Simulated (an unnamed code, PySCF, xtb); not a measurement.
Bond stretch in GeH, doublet.

UKS-PBE0 = unrestricted PBE0/cc-pVTZ run with the unnamed code; NEVPT2 = SC NEVPT2 on CASSCF(5,5)/cc-pVTZ, cores with 3d frozen (unnamed code); ROCCSD(T) = CCSD(T) on ROHF/cc-pVTZ, cores with 3d frozen run with the unnamed code; GFN1-xTB (xtb); UKS-B3LYP/6-31G* = unrestricted B3LYP/6-31G*, spherical d run with PySCF.

Energies are in mEh, each relative to the lowest point of its own curve near equilibrium.

| R / Å | UKS-PBE0 | NEVPT2 | ROCCSD(T) | GFN1-xTB | UKS-B3LYP/6-31G* |
|---|---|---|---|---|---|
| 1.20 | 73.6 | 77.3 | 76.3 | 68.0 | 78.7 |
| 1.28 | 40.9 | 43.5 | 42.6 | ___ | 44.7 |
| 1.37 | 18.2 | 19.7 | 19.1 | 10.2 | 20.7 |
| 1.43 | 9.1 | 10.1 | 9.6 | 3.5 | 10.8 |
| 1.51 | 2.3 | 2.7 | 2.5 | 0.0 | 3.1 |
| 1.56 | ___ | 0.6 | 0.5 | 0.0 | ___ |
| 1.60 | 0.0 | 0.0 | 0.0 | ___ | 0.0 |
| 1.64 | ___ | 0.2 | 0.3 | 2.3 | 0.0 |
| 1.68 | 1.4 | 1.0 | 1.3 | 4.3 | 0.7 |
| 1.77 | 5.5 | 4.6 | 5.3 | 10.2 | 4.2 |
| 1.88 | 13.0 | 11.5 | 12.6 | 19.4 | 11.1 |
| 2.00 | 23.0 | 20.6 | 22.2 | 30.4 | 20.6 |
| 2.16 | 37.6 | 33.7 | 36.0 | 45.1 | 34.6 |
| 2.39 | 58.7 | 52.0 | 55.2 | 65.1 | 55.2 |
| 2.63 | 77.0 | 68.1 | 72.4 | 84.2 | 73.8 |
| 2.86 | 88.5 | 80.0 | 84.8 | 100.2 | 86.2 |
| 3.23 | 98.4 | 91.5 | — | 121.3 | 97.8 |
| 3.58 | 102.5 | 96.3 | — | 136.6 | 103.3 |
| 3.87 | 103.9 | 98.0 | — | ___ | 105.7 |
| 4.31 | 104.8 | 99.1 | — | — | 107.3 |
| 4.76 | 105.0 | 99.4 | — | — | 108.0 |
| 5.67 | 105.2 | — | — | — | 108.4 |
| 6.46 | 105.2 | — | — | — | 108.4 |

Fill in the missing entries.


- 1.28, GFN1-xTB: 31.1
- 1.56, UKS-PBE0: 0.4
- 1.56, UKS-B3LYP/6-31G*: 0.8
- 1.60, GFN1-xTB: 0.8
- 1.64, UKS-PBE0: 0.4
- 3.87, GFN1-xTB: 146.5

A dash means that the run gave no value there, or that the column was ended at a point which the program doubted or which failed a test of continuity chosen for this set; such a test can also cut sound points.

The unrestricted determinant behind UKS-PBE0, UKS-B3LYP/6-31G* is spin-contaminated at 2.63 to 6.46 Å (<S²> up to 1.8, against 0.75 for a pure doublet). The T1 diagnostic of CCSD on the restricted reference of ROCCSD(T) exceeds 0.045 at 2.63 to 2.86 Å.
